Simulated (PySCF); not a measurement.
Gas-phase reaction: 3 H + 2 PO ⇌ PO2 + PH3

Computed with PySCF and rigid-rotor harmonic-oscillator thermochemistry at 1 bar. 'Table' is the NASA 1993 thermochemical table (part measured, part estimated). After a fit of one offset per element over all species, the range-separated, M06-2X, PBE0/def2-QZVP and CCSD(T)/def2-TZVPP enthalpies, where run, lie to one side of the table for PO2 (+39 kJ/mol): a fault of the table's entry, another state or a shared error of the levels is possible; this was not checked at source. † marks an energy on the PBE0/def2-TZVP geometry and frequencies. CCSD(T) freezes the core. Open shells (unrestricted): H (multiplicity 2), PO (multiplicity 2), PO2 (multiplicity 2); the rest are closed-shell singlets. Spin-orbit splitting is ignored; it lowers the true energy and changes the entropy of PO. CCSD(T) isn't extrapolated to the basis-set limit. The table's entry may be an old estimate for PO, PO2 (not checked at source).

M06-2X/def2-TZVP† gives ΔH°(298 K) = -872.0 kJ.

Q: What does CCSD(T)/def2-SVP† give, and where does the table lie?

A: CCSD(T)/def2-SVP†: -819.7 kJ. Table: -903.9 kJ.
